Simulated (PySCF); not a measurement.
Gas-phase reaction: Si2O2 + CO → Si2C + 3 O

Energies from PySCF, thermal terms from the rigid-rotor harmonic-oscillator model, ideal gas at 1 bar. † marks an energy on the PBE0/def2-TZVP geometry and frequencies. CCSD(T) freezes the core. Open shells (unrestricted): O (multiplicity 3); the rest are closed-shell singlets. Spin-orbit splitting is ignored; it lowers the true energy and changes the entropy of O. Si2O2: computed as isolated molecules; such fragments, hydroxides, amides, oligomers or adducts are transient or little studied in the gas. CCSD(T) isn't extrapolated to the basis-set limit.

PBE0/def2-QZVP† gives ΔH°(298 K) = 1781 kJ.

Q: What do CCSD(T)/def2-TZVPP†, ωB97X-V/def2-TZVP†, BLYP/def2-TZVP† give?

A: CCSD(T)/def2-TZVPP†: 1773 kJ; ωB97X-V/def2-TZVP†: 1843 kJ; BLYP/def2-TZVP†: 1822 kJ. For scale, ΔH°(298 K) is 1781 kJ at this level, 1849 kJ at ωB97M-V/def2-TZVP†, and runs from 1177 to 2776 kJ over the 20 levels computed.
